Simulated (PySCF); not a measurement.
Gas-phase reaction: 2 CuBr + 2 F = 2 CuF + Br2

Energies from PySCF (xtb for GFN2), thermal terms from the rigid-rotor harmonic-oscillator model, ideal gas at 1 bar. † marks an energy on the PBE0/def2-TZVP geometry and frequencies; other levels use their own. MP2 and CCSD(T) freeze the core. 6-31G* has spherical d functions here. Open shells (unrestricted): F (multiplicity 2); the rest are closed-shell singlets. GFN2 has no spin-polarisation term. Spin-orbit splitting is ignored; it lowers the true energy and changes the entropy of F. B3LYP is the form with VWN-RPA correlation. Br, Cu: all electrons, no relativistic terms. MP2 isn't extrapolated to the basis-set limit. CCSD(T) isn't extrapolated to the basis-set limit. Warning, large T1 diagnostic: CuBr, CuF (CCSD(T)/def2-SVP†, CCSD(T)/def2-TZVPP†).

```csv
level,"ΔH°(298 K), kJ"
B3LYP/def2-TZVP†,___
BLYP/def2-TZVP†,___
CCSD(T)/def2-SVP†,-254
CCSD(T)/def2-TZVPP†,___
GFN2-xTB,-512
HF/6-31G*,___
M06-2X/def2-TZVP†,-326
MP2/def2-SVP†,-288
MP2/def2-TZVPP†,-374
r2SCAN/def2-TZVP†,-344
ωB97M-V/def2-TZVP†,-341
```

### Question
What belongs in the gaps?

### Answer

- B3LYP/def2-TZVP†, ΔH°(298 K), kJ: -348
- BLYP/def2-TZVP†, ΔH°(298 K), kJ: -404
- CCSD(T)/def2-TZVPP†, ΔH°(298 K), kJ: -323
- HF/6-31G*, ΔH°(298 K), kJ: -14
